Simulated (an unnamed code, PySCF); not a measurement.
Process, species as SMILES: O=C1CC(F)C1 [3-fluorocyclobutan-1-one] + 7 [H][H] (H2) -> 4 C (CH4) + F (HF) + O (H2O)
Each molecule is optimised on its own at B3LYP-D3(BJ)/def2-TZVP (unnamed code), one conformer each, not searched for the lowest.

Wanted: energy of full hydrogenation (0 K, with B3LYP-D3(BJ) harmonic zero-point energies from PySCF), in kJ/mol. Correlated levels leave the core frozen unless marked. Spin-orbit coupling is left out. Non-relativistic. CBS(X,Y): correlation extrapolated as X^-3; Hartree-Fock from the larger set. The bracket is a focal-point correction in the basis named.

Level to compare with: RI-MP2/CBS(cc-pVTZ,cc-pVQZ)+[CCSD(T)-MP2]/cc-pVTZ (unnamed code), -510.7 kJ/mol. It is a level with limits of its own, and the differences hold the functionals' basis error too.

**Question.** Rank these functionals by how close they come to RI-MP2/CBS(cc-pVTZ,cc-pVQZ)+[CCSD(T)-MP2]/cc-pVTZ, closest first: BLYP/def2-TZVPD (unnamed code); wB97X-V/def2-TZVPD (unnamed code); HSE06/def2-TZVPD (unnamed code).

**Answer.** HSE06/def2-TZVPD (screened hybrid, -518.5 kJ/mol, difference -7.8), wB97X-V/def2-TZVPD (range-separated hybrid with VV10, -488.6 kJ/mol, difference 22.1), BLYP/def2-TZVPD (GGA, -472.0 kJ/mol, difference 38.7)
